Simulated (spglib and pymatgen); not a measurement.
## Na₂AlPCO₇: a form to analyse

Space group P2₁/m (No. 11); a = 5.172 Å, b = 6.404 Å, c = 8.887 Å, α = γ = 90.00°, β = 91.78°

```tsv
atom	site	symmetry	x	y	z
Na	4f	1	0.7631	0.0047	0.2277
Al	2e	m	0.2174	0.7500	0.3500
P	2e	m	0.2792	0.2500	0.4304
C	2e	m	0.2721	0.7500	0.0834
O	2e	m	0.6916	0.2500	0.0550
O	2e	m	0.0451	0.7500	0.1456
O	2e	m	0.4618	0.7500	0.1878
O	4f	1	0.2154	0.0536	0.3359
O	2e	m	0.1205	0.2500	0.5767
O	2e	m	0.5749	0.2500	0.4752
```

Task: List the strongest reflections for Cu Kα radiation (λ = 1.54184 Å).

Result: Simulated powder pattern, Cu Kα, λ = 1.54184 Å (kinematic, ideal powder, no thermal factors, no anomalous dispersion; the 30 strongest lines at most, above 1 %, up to 2θ = 90°):

```tsv
2θ (°)	d (Å)	I/Imax (%)	hkl
9.96	8.883	100	(001)
17.07	5.195	32	(011)
22.10	4.022	5.4	(110)
24.07	3.698	19	(-1 1 1)
24.39	3.649	9.0	(012)
24.51	3.631	46	(111)
26.04	3.422	41	(-1 0 2)
26.87	3.318	14	(102)
27.86	3.202	27	(020)
29.66	3.012	4.8	(021)
34.30	2.614	20	(-1 2 1)
34.44	2.604	17	(-1 0 3)
34.53	2.597	44	(022)
34.62	2.591	14	(121)
34.71	2.585	30	(200)
38.18	2.357	11	(113)
43.61	2.075	10	(031)
44.92	2.018	5.5	(104)
49.29	1.849	5.4	(-2 2 2)
49.98	1.825	6.0	(024)
50.25	1.816	17	(222)
52.77	1.735	9.4	(-1 2 4)
53.53	1.712	6.7	(015)
54.06	1.696	4.7	(-1 0 5)
54.54	1.683	4.7	(-2 2 3)
56.34	1.633	8.4	(133)
56.70	1.623	11	(-3 0 2)
57.57	1.601	17	(040)
61.41	1.510	5.1	(-3 0 3)
68.75	1.365	5.1	(035)+(-3 2 3)
```

Coordinates from mp-768146 of the Materials Project (computed, not measured). By spglib and pymatgen, symprec 0.01 Å.
